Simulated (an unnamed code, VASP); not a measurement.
# KScS2 in two plane-wave programs

One calculation is typed for both programs; each brings its own data sets and cutoff. How far apart do they land? The cell is taken from a series of runs on this material, whose earlier steps may have relaxed, scaled, displaced or heated it; both programs get it as it stands.

Method: plane waves, with VASP 6.6.1 beside it; single point at PBE and single point at LDA, in the unnamed code.

**1. The starting structure**

The structure is trigonal, space group R-3m (No. 166). The conventional cell has a = 3.811 Å, b = 3.811 Å, c = 21.719 Å, α = 90.00°, β = 90.00°, γ = 120.00°. Sc has 6 S at 2.61 Å nearest. Nearest to K lie 6 S at 3.13 Å. Nearest to S lie 3 Sc at 2.61 Å and 3 K at 3.13 Å. Farther neighbours and most contacts between anions are not listed.

**2. The unnamed code: single point, PBE**

The unnamed code runs on its default PAW (the set named soft_2) files.

A single point gives forces, pressure and levels at one fixed geometry, so differences don't come from the geometry; what else differs is listed under the comparison.

Contents of input.yaml:

```yaml
crystal:
  lattice:
    - [1.9053, 1.1000254679, 7.2396666667]
    - [-1.9053, 1.1000254679, 7.2396666667]
    - [0.0, -2.2000509358, 7.2396666667]
  atoms:
    - { symbol: Sc, position: [0.5, 0.5, 0.5] }
    - { symbol: K, position: [0.0, 0.0, 0.0] }
    - { symbol: S, position: [0.76887, 0.76887, 0.76887] }
    - { symbol: S, position: [0.23113, 0.23113, 0.23113] }
kpoints:
  mp_grid: { grid: [8, 8, 8] }
  band_path:
    path:
      - [[0.0, 0.0, 0.0], [0.5, 0.5, 0.5], [0.817942, 0.182058, 0.5]]
      - [[0.5, -0.182058, 0.182058], [0.5, 0.0, 0.0], [0.0, 0.0, 0.0], [0.341029, -0.341029, 0.0]]
      - [[0.658971, 0.0, 0.341029], [0.5, 0.0, 0.5], [0.0, 0.0, 0.0]]
    npoints: 12
scf:
  occupations: { method: fermi_dirac, width: 0.02 }
  n_extra_bands: 12
hamiltonian:
  xc: pbe
  pseudopotentials: { kind: paw }
output:
  forces: true
  stress: true
  dos:
    projected: true
    de: 0.05
    e_range: [-28, 12]
    nscf_kmesh: { grid: [14, 14, 14] }
  fatbands: true
```

Launch:

```
$ dft run input.yaml --threads 2 --pin off --max-ram 6144MiB --backend cpu --events-out ev --progress --plain --runs-dir out
```

Numbers of over 12 decimals in the logs are rounded to 6 here.

Log:

```text
basis.fft_grid_basis auto: the FFT boxes are laid along the combinations [[1, 0, -1], [0, 1, -1], [0, 0, 1]] of the cell's own vectors, 3.811, 3.811 and 7.567 Å long. The dense box has 27×27×54 points. Along the cell's own vectors, as sized, it would have 54×54×54, 4.00 times as many. Of the 12 symmetry operations that the crystal satisfies within crystal.symmetry.tolerance (time reversal apart; of a slab, those that [...]
scf.n_extra_bands = 12 over 16 filled bands (N_el = 32.0): the run solves 28 bands
Engine: dft, aarch64-unknown-linux-gnu
Pseudopotentials: kind: paw
Pseudopotential: Sc, paw, valence charge 11, recommended cutoff 420 eV (normal), Sc.paw
Pseudopotential: K, paw, valence charge 9, recommended cutoff 420 eV (normal), K.paw
Pseudopotential: S, paw, valence charge 6, recommended cutoff 420 eV (normal), S.paw
Functional definition: PBE
  parameter kappa = 0.804
  parameter beta = 0.066725
  exchange = pbe_x(kappa = kappa, mu = beta*pi^2/3)
  correlation = pbe_c(beta = beta)
Crystal: 4 atoms, lattice volume = 91.041 Å³
Basis set: ecut = 420 eV, 1777 PW (Γ), FFT grids on a1−a3, a2−a3, a3, exchange–correlation on 54×54×108 points (8 copies of the dense FFT grid, shifted against one another)
Bands: 28, of which v1, the nominal top of the filled ones, is band 16 counted from 1 (15 counted from 0)
Symmetry: 12 space group operations
Space group: R-3m (ITA 166), of the structure as read, at distance tolerance 4.5e-5 Å
k-points: 65 of 512
Non-local potential: Sc, projectors of the file, l = 0: 3, l = 1: 2, l = 2: 3, l = 3: 1
Non-local potential: K, projectors of the file, l = 0: 3, l = 1: 2, l = 2: 2
Non-local potential: S, projectors of the file, l = 0: 2, l = 1: 2, l = 2: 2
PAW form: soft (Blöchl's): semilocal exchange-correlation on the pseudo side does not see the compensation charge
PAW one-centre angular grid: Sc, 590 points (default); XC on 64 Gauss nodes
PAW one-centre angular grid: K, 110 points (default); XC on 64 Gauss nodes
PAW one-centre angular grid: S, 110 points (default); XC on 64 Gauss nodes
Initial density: superposition of atomic densities (neutral atoms: chi_scale 0, normalization atom), corrected by the library's trained network
Initial wavefunctions: pseudopotential atomic-orbital guess
Functional: x = pbe(κ = 0.804, μ = 0.219515), c = pbe(β = 0.066725)
SCF iter   1: F=—  HF=-5484.800751 eV  |F-HF|=—  |Δ(HF+E_count)|=         —  Δρ=7.11e-4  dr2=6.03e-4  ethr=1.77e-3  ⟨swp⟩=5.9  Hψ=9011  notcnv=0  defer=34
preconditioner: auto → Resta (q_TF=auto, 2.292 Å⁻¹)  ε∞=3.2  [insulator: Δε(μ)=1.730 eV  Ē_g=12.386 eV  σ=0.020 eV  W_gap=1.00  n_scr=22 (ndim 8)  ℏωp=18.3 eV  f_vac=0.023  D(μ)=0.00/eV (n_scr^D=0)  ε∞_Penn≈3.2]
SCF iter   2: F=—  HF=-5484.800042 eV  |F-HF|=—  |Δ(HF+E_count)|=   7.09e-4  Δρ=3.04e-4  dr2=1.02e-4  ethr=1.88e-6  ⟨swp⟩=2.1  Hψ=3616  notcnv=0  defer=276
SCF iter   3: F=—  HF=-5484.800088 eV  |F-HF|=—  |Δ(HF+E_count)|=   4.60e-5  Δρ=1.60e-4  dr2=1.77e-5  ethr=3.20e-7  ⟨swp⟩=2.0  Hψ=1824  notcnv=0  defer=276
SCF iter   4: F=—  HF=-5484.800083 eV  |F-HF|=—  |Δ(HF+E_count)|=   4.52e-6  Δρ=6.46e-5  dr2=3.83e-6  ethr=5.52e-8  ⟨swp⟩=2.0  Hψ=1836  notcnv=0  defer=276
SCF iter   5: F=—  HF=-5484.800090 eV  |F-HF|=—  |Δ(HF+E_count)|=   6.67e-6  Δρ=1.41e-5  dr2=1.64e-7  ethr=1.20e-8  ⟨swp⟩=2.0  Hψ=1858  notcnv=0  defer=276
SCF iter   6: F=-5484.800090 eV  HF=-5484.800090 eV  |F-HF|=8.01e-9  |Δ(HF+E_count)|=   4.26e-7  Δρ=2.07e-6  dr2=7.88e-9  ethr=3.13e-10  ⟨swp⟩=8.6  Hψ=8729  notcnv=0
SCF 1 converged in 6 iterations: F = -5484.800090 eV  dr2 = 7.88e-9
  greatest PAW one-centre occupation: 0.998 electrons in one spin orbital (limit 2), on the Sc atom at site 0 (counted from 0), in its partial waves of l = 0
NSCF: frozen V_eff on 87 k-points
NSCF: frozen V_eff on 288 k-points
SCF converged after 6 iterations
Free energy (F): -5484.800090 eV
Harris-Foulkes:  -5484.800090 eV  (|F-HF|=8.01e-9)
Internal energy: -5484.800090 eV  (E = F + TS)
E sigma→0 (E₀):  -5484.800090 eV
Fermi energy:    7.035947 eV
--- Per-component energies (eV) ---
  E_band       = -269.054877
  E_kinetic    = 732.267601
  E_local      = -1757.681832  (includes V_loc(G=0)·N_el)
  E_nonlocal   = 149.006953
  E_hartree    = 616.916559
  E_xc         = -437.120608
  E_vxc        = -473.389109  (∫ρ·V_xc dr)
  E_paw        = -2936.882101  (= ΣΔE_a)
  E_vpaw       = -153.092799  (= ΣTr[D̂ρ^β])
  E_aug_tail   = 0.000010  (compensation charges beyond the density's cutoff)
  E_ewald      = -1851.306671
  E_smearing   = -0.000000  (= −TS)
  E_closure    = 0.000000  (closes the sum)
  Σ components = -5484.800090   (vs F -5484.800090, Δ=0.00e0)
--- Forces (eV/Å), atoms counted from 1 ---
  atom   1  Sc     0.00000000     0.00000000    -0.00000000
  atom   2  K     -0.00000000     0.00000000     0.00000000
  atom   3  S      0.00000000    -0.00000000    -0.03115514
  atom   4  S      0.00000000     0.00000000     0.03115514
  max |Σ_I F_I| component: 6.94e-18 eV/Å
--- Stress (GPa, compression-positive) ---
        1.277527       0.000000       0.000000
        0.000000       1.277527       0.000000
        0.000000       0.000000       1.179817
  P = ⅓ Tr σ = 1.2450 GPa (12.450 kbar)
--- Band table (eV; the first three rows and the last of 65) ---
  k-point 0: bands = [... 12 lower, 4.4064, 5.7339, 6.1620, 6.1620, 8.6293, 8.6293, 8.8581, 10.1385, ... 8 higher]
  k-point 1: bands = [... 12 lower, 4.4432, 5.4160, 5.7947, 5.9141, 8.6166, 8.8980, 9.0525, 10.2255, ... 8 higher]
  k-point 2: bands = [... 12 lower, 4.2698, 4.5263, 5.4693, 5.6201, 8.4354, 9.3107, 9.4626, 10.1453, ... 8 higher]
  k-point 64: bands = [... 12 lower, 4.4456, 4.8303, 6.0598, 6.0598, 8.6487, 8.6487, 9.1249, 10.6793, ... 8 higher]
```

It took 15 s on 2 threads of Arm Neoverse V2, shared host; peak memory 0.58 GiB.

**3. VASP: single point, PBE**

The same cell, functional, mesh and smearing now go to VASP, with its own data sets and cutoff.

Lines of VASP's logs that name or quote its potential files are left out.

Contents of INCAR:

```
SYSTEM = KScS2
PREC = Accurate
ENCUT = 400
EDIFF = 1E-06
NELM = 100
ISMEAR = -1
SIGMA = 0.02
LREAL = .FALSE.
ALGO = Normal
GGA = PE
NBANDS = 22
LASPH = .TRUE.
LORBIT = 11
LWAVE = .FALSE.
LCHARG = .FALSE.
KPAR = 2
ISIF = 2
```

Contents of POSCAR:

```
KScS2
1.0
    1.9053000000      1.1000254679      7.2396666667
   -1.9053000000      1.1000254679      7.2396666667
    0.0000000000     -2.2000509358      7.2396666667
Sc K S
1 1 2
Direct
    0.5000000000      0.5000000000      0.5000000000
    0.0000000000      0.0000000000      0.0000000000
    0.7688700000      0.7688700000      0.7688700000
    0.2311300000      0.2311300000      0.2311300000
```

Contents of KPOINTS:

```
Automatic mesh
0
Gamma
8 8 8
0 0 0
```

Potentials, in the order of the species: Sc_sv, K_sv and S (PBE family, release 64).

Launch:

```
$ mpirun -np 2 vasp_std
```

Log:

```text
[banner, memory and clock lines left out]
running    2 mpi-ranks, on    1 nodes
 distrk:  each k-point on    1 cores,    2 groups
 distr:  one band on    1 cores,    1 groups

 POSCAR found type information on POSCAR ScK S
 POSCAR found :  3 types and       4 ions
 LDA part: xc-table for (Slater+PW92), standard interpolation
 POSCAR, INCAR and KPOINTS ok, starting setup
 FFT: planning ... GRIDC
 FFT: planning ... GRID_SOFT
 FFT: planning ... GRID
 WAVECAR not read
 entering main loop
       N       E                     dE             d eps       ncg     rms          rms(c)
DAV:   1     0.311492607668E+03    0.31149E+03   -0.12876E+04  2884   0.115E+03
DAV:   2     0.691278658822E+01   -0.30458E+03   -0.29306E+03  3068   0.387E+02
DAV:   3    -0.243583475338E+02   -0.31271E+02   -0.30321E+02  4468   0.113E+02
DAV:   4    -0.255786254261E+02   -0.12203E+01   -0.12178E+01  4890   0.217E+01
DAV:   5    -0.256151296102E+02   -0.36504E-01   -0.36484E-01  3934   0.344E+00    0.103E+01
DAV:   6    -0.226118513993E+02    0.30033E+01   -0.75483E+00  4158   0.247E+01    0.576E+00
DAV:   7    -0.225753401183E+02    0.36511E-01   -0.73027E-01  3908   0.533E+00    0.407E+00
DAV:   8    -0.225683063290E+02    0.70338E-02   -0.14846E-01  4038   0.250E+00    0.565E-01
DAV:   9    -0.225675318541E+02    0.77447E-03   -0.36487E-02  4484   0.183E+00    0.362E-01
DAV:  10    -0.225672419434E+02    0.28991E-03   -0.39125E-03  4866   0.692E-01    0.151E-01
DAV:  11    -0.225676636893E+02   -0.42175E-03   -0.70850E-04  3648   0.195E-01    0.865E-02
DAV:  12    -0.225677247635E+02   -0.61074E-04   -0.16209E-04  5078   0.118E-01    0.256E-02
DAV:  13    -0.225677671472E+02   -0.42384E-04   -0.63959E-05  3118   0.465E-02    0.171E-02
DAV:  14    -0.225677690991E+02   -0.19519E-05   -0.68454E-06  4318   0.193E-02    0.104E-02
DAV:  15    -0.225677693427E+02   -0.24360E-06   -0.10998E-06  2522   0.622E-03
   1 F= -.22567769E+02 E0= -.22567769E+02  d E =-.443447E-11
```

From OUTCAR (step 3):

```text
ion  position               nearest neighbor table
   1  0.500  0.500  0.500-   4 2.61   4 2.61   3 2.61   3 2.61   4 2.61   3 2.61
   2  0.000  0.000  0.000-   3 3.13   3 3.13   4 3.13   4 3.13   3 3.13   4 3.13
   3  0.769  0.769  0.769-   1 2.61   1 2.61   1 2.61   2 3.13   2 3.13   2 3.13
   4  0.231  0.231  0.231-   1 2.61   1 2.61   1 2.61   2 3.13   2 3.13   2 3.13

  LATTYP: Found a trigonal (rhomboedric) cell.
 ALAT       =     7.5665710573
 COS(alpha) =     0.8731885405

 Subroutine GETGRP returns: Found 12 space group operations
 (whereof 12 operations were pure point group operations)

The static configuration has the point symmetry D_3d.

 Found     65 irreducible k-points:

   k-points           NKPTS =     65   k-points in BZ     NKDIM =     65   number of bands    NBANDS=     22

   dimension x,y,z NGX =    50 NGY =   50 NGZ =   50
   dimension x,y,z NGXF=   100 NGYF=  100 NGZF=  100

   ENCUT  =  400.0 eV  29.40 Ry    5.42 a.u.  12.34 12.34 12.34*2*pi/ulx,y,z

   NELECT =      32.0000    total number of electrons

 k-points in reciprocal lattice and weights: Automatic mesh
   0.00000000  0.00000000  0.00000000       0.002
   0.12500000 -0.00000000  0.00000000       0.012
   0.25000000 -0.00000000  0.00000000       0.012
   0.37500000  0.00000000  0.00000000       0.012
   0.50000000 -0.00000000  0.00000000       0.006
   0.12500000  0.12500000  0.00000000       0.012
   0.25000000  0.12500000  0.00000000       0.023
   0.37500000  0.12500000  0.00000000       0.023
   0.50000000  0.12500000  0.00000000       0.023
[...]
-0.37500000  0.50000000  0.37500000       0.012
   0.50000000  0.50000000  0.50000000       0.002

 average (electrostatic) potential at core
       1 -48.0383       2 -33.9189       3 -87.3398       4 -87.3398

 E-fermi :   3.0282

 k-point     1 :       0.0000    0.0000    0.0000
  band No.  band energies     occupation
    ...
     12       0.8421      2.00000
     13       0.8421      2.00000
     14       2.1758      2.00000
     15       2.6030      2.00000
     16       2.6030      2.00000
     17       5.0658      0.00000
     18       5.0658      0.00000
     19       5.2926      0.00000
     20       6.5666      0.00000
     21       6.9745      0.00000
    ...

 k-point     2 :       0.1250   -0.0000    0.0000
  band No.  band energies     occupation
    ...
     12       0.5627      2.00000
     13       0.8791      2.00000
     14       1.8551      2.00000
     15       2.2354      2.00000
     16       2.3540      2.00000
     17       5.0529      0.00000
     18       5.3353      0.00000
     19       5.4881      0.00000
     20       6.6626      0.00000
     21       6.9511      0.00000
    ...

 k-point     3 :       0.2500   -0.0000    0.0000
  band No.  band energies     occupation
    ...
     12       0.0997      2.00000
     13       0.7068      2.00000
     14       0.9625      2.00000
     15       1.9079      2.00000
     16       2.0585      2.00000
     17       4.8713      0.00000
     18       5.7484      0.00000
     19       5.8992      0.00000
     20       6.5840      0.00000
     21       7.0180      0.00000
    ...

  Total        0.7938368      0.7938368      0.7543689     -0.0000000     -0.0000000      0.0000000
  in kB       13.9703048     13.9703048     13.2757300     -0.0000000     -0.0000000      0.0000000
  external PRESSURE =      13.7387799 kB  Pullay stress =       0.0000000 kB

  energy-cutoff  :      400.00
  volume of cell :       91.04
      direct lattice vectors                 reciprocal lattice vectors
     1.905300000  1.100025468  7.239666667     0.262425865  0.151511644  0.046042635
    -1.905300000  1.100025468  7.239666667    -0.262425865  0.151511644  0.046042635
     0.000000000 -2.200050936  7.239666667     0.000000000 -0.303023287  0.046042635

 POSITION                                       TOTAL-FORCE (eV/Angst)
 -----------------------------------------------------------------------------------
      0.00000      0.00000     10.85950        -0.000000      0.000000     -0.000000
      0.00000      0.00000      0.00000         0.000000      0.000000      0.000000
      0.00000      0.00000     16.69909         0.000000     -0.000000     -0.045404
      0.00000      0.00000      5.01991         0.000000      0.000000      0.045404
 -----------------------------------------------------------------------------------
    total drift:                                0.000000      0.000000     -0.000000

  FREE ENERGIE OF THE ION-ELECTRON SYSTEM (eV)
  ---------------------------------------------------
  free  energy   TOTEN  =       -22.5677693427 eV

  energy  without entropy=      -22.5677693427  energy(sigma->0) =      -22.56776934

 total charge
# of ion       s       p       d       tot
------------------------------------------
    1        2.184   6.167   0.946   9.297
    2        1.963   5.585   0.041   7.589
    3        1.322   2.463   0.000   3.786
    4        1.322   2.463   0.000   3.786
--------------------------------------------------
tot          6.792  16.678   0.987  24.457

[... 3 further parts left out ...]
```

The run ends at a pressure of 1.37 GPa, with forces up to 0.045 eV/Å.

**4. Side by side**

Known differences besides the potentials themselves: the cutoff is 420 eV in the unnamed code and 400 eV in VASP. Total energies have different zeros and are not compared.

Compared:

```tsv
quantity	unnamed code	VASP	difference
pressure (GPa)	1.24	1.37	-0.13
gap on the k mesh (eV)	1.745	1.739	+0.006
```

At this near-relaxed geometry the largest component of a force difference is 14 meV/Å. A gap on the mesh is an upper bound, since the band edges may lie between its points.

(Continued in part 2 of 2.)

[Lines on the potential files, build, host, timing and source positions are cut from VASP's logs without a mark.]

[Logs are printed without paths, hosts, clocks, repeated set-up lines and the standing remarks that a program may print on its own settings, such as how far it seeks lower states.]

[Hosts, paths, dates, database ids (printed as entryN), source tags and the programs' standing remarks are cut or masked in the printed files.]
